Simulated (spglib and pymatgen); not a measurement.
Simulated powder pattern, Fe Kα, λ = 1.93735 Å (kinematic, ideal powder, no thermal factors, no anomalous dispersion; the 14 strongest lines at most, above 1 %, up to 2θ = 90°):

```tsv
2θ (°)	I/Imax (%)
43.53	100
44.02	97
46.22	53
47.88	17
49.18	20
49.63	22
50.54	21
50.73	24
51.29	30
51.71	53
53.69	16
74.43	16
74.92	16
80.42	23
```

Q: Pick the candidate that matches the pattern.
A. NbGeAs, P4/nmm, origin choice 1 (No. 129), a = b = 3.5923 Å, c = 7.9713 Å, α = β = γ = 90.00°
B. Tb2Nb3Ge4, Pnma (No. 62), a = 7.0057 Å, b = 13.5671 Å, c = 7.1953 Å, α = β = γ = 90.00°
C. Tb2CoGe6, Amm2 (No. 38), a = 4.0698 Å, b = 3.9957 Å, c = 21.5269 Å, α = β = γ = 90.00°

A: B, Tb2Nb3Ge4, Pnma (No. 62), a = 7.0057 Å, b = 13.5671 Å, c = 7.1953 Å, α = β = γ = 90.00°

Other candidates: Tb2CoGe6, DFT-relaxed, Materials Project mp-1207154; NbGeAs, DFT-relaxed, Materials Project mp-1018812.

The structure is the DFT-relaxed one (GGA, GGA+U or r2SCAN) of Materials Project entry mp-1202127. By spglib and pymatgen, symprec 0.01 Å.
